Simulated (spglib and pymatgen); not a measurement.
**PrSnPt: a form to analyse**

This cell was written in a non-standard basis with a shifted origin.

```
PrSnPt
1.0
   11.46818    -6.62115     4.15809
    3.82273    -6.62115     4.15809
    0.00000     0.00000    -4.15809
Pr Pt Sn
3 3 3
Direct
  0.15741   0.66570   0.59832
  0.74696   0.89705   0.41922
  0.56786   0.66570   0.00877
  0.15741   0.07615   0.00877
  0.49074   0.07615   0.84210
  0.82407   0.07615   0.17543
  0.40899   0.57299   0.25719
  0.90583   0.32773   0.50877
  0.15741   0.32773   0.76035
```

What is the symmetry of this crystal? Give space group, standard cell and sites.

Hexagonal, point group -6m2, Pearson symbol hP9; the primitive cell holds 9 atoms. Sites, in one of the equivalent choices of origin:

Space group P-62m (No. 189); a = b = 7.645 Å, c = 4.158 Å, α = β = 90.00°, γ = 120.00°

```tsv
atom	site	symmetry	x	y	z
Pr	3f	m2m	0.0000	0.4104	0.0000
Sn	3g	m2m	0.2516	0.2516	0.5000
Pt	2d	-6..	0.3333	0.6667	0.5000
Pt	1a	-62m	0.0000	0.0000	0.0000
```

The structure is the DFT-relaxed one (GGA, GGA+U or r2SCAN) of Materials Project entry mp-20390. (spglib and pymatgen; tolerance 0.01 Å.)
